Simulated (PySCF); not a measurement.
Homolysis of single bonds, series SiF3-X. All species are isolated molecules in the gas phase. One relaxed conformer stands for each flexible species; it need not be the lowest. Strings in code marks are SMILES.

Computed with PySCF 2.14.0 with r2SCAN-D4/def2-TZVP. 

```
species                                                dipole moment (D)  highest occupied spin orbital (eV)
-----------------------------------------------------  -----------------  ----------------------------------
radical fragment (`F[Si](F)Cl`)                                     0.96                               -6.65
radical fragment (`[Br]`)                                           0.00                                   …
radical fragment (`F[Si](F)S` (F–Si–S–H torsion 62°))                  –                                   …
whole molecule (`B[Si](F)(F)F`)                                     1.97                                   –
radical fragment (`F[Si](F)[GeH3]`)                                 1.53                               -5.60
whole molecule (`F[Si](F)(F)[SeH]`)                                 1.50                                   –
```

**Question.** What belongs in the gaps?

**Answer.** 
- radical fragment (`[Br]`), highest occupied spin orbital (eV): -7.77
- radical fragment (`F[Si](F)S` (F–Si–S–H torsion 62°)), highest occupied spin orbital (eV): -6.05
